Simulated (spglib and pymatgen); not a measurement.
Given:

```xyz
36
Lattice="9.3520 0.0000 0.0000 0.0000 9.3520 0.0000 0.0000 0.0000 9.3520" Properties=species:S:1:pos:R:3 pbc="T T T"
Pr     0.0000     0.0000     4.6760
Pr     4.6760     0.0000     0.0000
Pr     0.0000     4.6760     0.0000
Cd     4.6760     4.6760     4.6760
Cd     1.4736     1.4736     7.8784
Cd     7.8784     7.8784     1.4736
Cd     7.8784     1.4736     7.8784
Cd     1.4736     7.8784     1.4736
Cd     7.8784     7.8784     7.8784
Cd     1.4736     1.4736     1.4736
Cd     1.4736     7.8784     7.8784
Cd     7.8784     1.4736     1.4736
Cd     3.2300     3.2300     0.0000
Cd     6.1220     6.1220     0.0000
Cd     6.1220     3.2300     0.0000
Cd     3.2300     6.1220     0.0000
Cd     0.0000     3.2300     3.2300
Cd     0.0000     6.1220     6.1220
Cd     0.0000     6.1220     3.2300
Cd     0.0000     3.2300     6.1220
Cd     3.2300     0.0000     3.2300
Cd     6.1220     0.0000     6.1220
Cd     3.2300     0.0000     6.1220
Cd     6.1220     0.0000     3.2300
Cd     2.4909     2.4909     4.6760
Cd     6.8611     6.8611     4.6760
Cd     6.8611     2.4909     4.6760
Cd     2.4909     6.8611     4.6760
Cd     4.6760     2.4909     2.4909
Cd     4.6760     6.8611     6.8611
Cd     4.6760     6.8611     2.4909
Cd     4.6760     2.4909     6.8611
Cd     2.4909     4.6760     2.4909
Cd     6.8611     4.6760     6.8611
Cd     2.4909     4.6760     6.8611
Cd     6.8611     4.6760     2.4909
```

Problem. Determine the space group and list the independent atoms.

Solution. Cubic, point group m-3m, Pearson symbol cP36; the primitive cell holds 36 atoms. Sites, in one of the equivalent choices of origin:

Space group Pm-3m (No. 221); a = 9.3520 Å, b = 9.3520 Å, c = 9.3520 Å, α = 90.00°, β = 90.00°, γ = 90.00°

```csv
atom,site,symmetry,x,y,z
Pr,3d,4/mm.m,0.0000,0.0000,0.5000
Cd,1b,m-3m,0.5000,0.5000,0.5000
Cd,8g,.3m,0.1576,0.1576,0.1576
Cd,12i,m.m2,0.0000,0.3454,0.3454
Cd,12j,m.m2,0.2663,0.2663,0.5000
```

The structure is the DFT-relaxed one (GGA, GGA+U or r2SCAN) of Materials Project entry mp-1201245. Worked out with spglib and pymatgen to 0.01 Å.
